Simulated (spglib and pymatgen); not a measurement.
```cif
data_Ni2O12Pr2Ru2Sr2
_chemical_formula_sum 'Sr2 Pr2 Ni2 Ru2 O12'
_space_group_name_H-M_alt 'Pc'
_space_group_IT_number 7
_space_group_name_Hall 'P -2yc'
_cell_length_a 5.57754
_cell_length_b 5.65554
_cell_length_c 9.66388
_cell_angle_alpha 90.000
_cell_angle_beta 125.177
_cell_angle_gamma 90.000
loop_
_atom_site_label
_atom_site_type_symbol
_atom_site_symmetry_multiplicity
_atom_site_Wyckoff_symbol
_atom_site_fract_x
_atom_site_fract_y
_atom_site_fract_z
_atom_site_occupancy
Sr1 Sr 2 a 0.24510 0.21580 0.75050 1
Pr1 Pr 2 a 0.76130 0.30230 0.24830 1
Ni1 Ni 2 a 0.50070 0.24390 0.49920 1
Ru1 Ru 2 a 0.00040 0.24670 0.00030 1
O1 O 2 a 0.33280 0.23770 0.24400 1
O2 O 2 a 0.68930 0.72870 0.25560 1
O3 O 2 a 0.15170 0.03850 0.45570 1
O4 O 2 a 0.82570 0.52400 0.03950 1
O5 O 2 a 0.75710 0.05020 0.04470 1
O6 O 2 a 0.23590 0.53530 0.46230 1
```

Which lines does a powder of this crystal give with Cu Kα radiation (λ = 1.54184 Å)?

Simulated powder pattern, Cu Kα, λ = 1.54184 Å (kinematic, ideal powder, no thermal factors, no anomalous dispersion; the 30 strongest lines at most, above 1 %, up to 2θ = 90°):

```tsv
2θ (°)	I/Imax (%)	hkl
19.30	12	(011)
19.47	8.2	(100)
25.09	5.8	(110)
25.11	5.9	(-1 1 2)
31.64	45	(020)
31.94	100	(111)
31.97	99	(-1 1 3)
32.10	50	(-2 0 2)
33.66	8.0	(021)
37.74	5.3	(-2 1 3)
39.18	5.0	(022)
45.69	52	(-2 2 2)
45.96	30	(004)
52.53	6.0	(130)
52.54	6.4	(-1 3 2)
56.55	13	(131)
56.56	14	(-1 3 3)
56.87	19	(024)
57.10	22	(-3 1 1)
57.12	11	(202)
57.16	22	(-3 1 5)
57.19	10	(-2 0 6)
66.78	14	(222)
66.85	14	(-2 2 6)
67.13	7.4	(-4 0 4)
75.77	5.4	(-3 3 1)
75.82	5.3	(-3 3 5)
76.11	6.3	(-4 2 4)
76.16	8.2	(115)
76.21	8.2	(-1 1 7)
```

Coordinates from mp-1218113 of the Materials Project (computed, not measured). By spglib and pymatgen, symprec 0.01 Å.
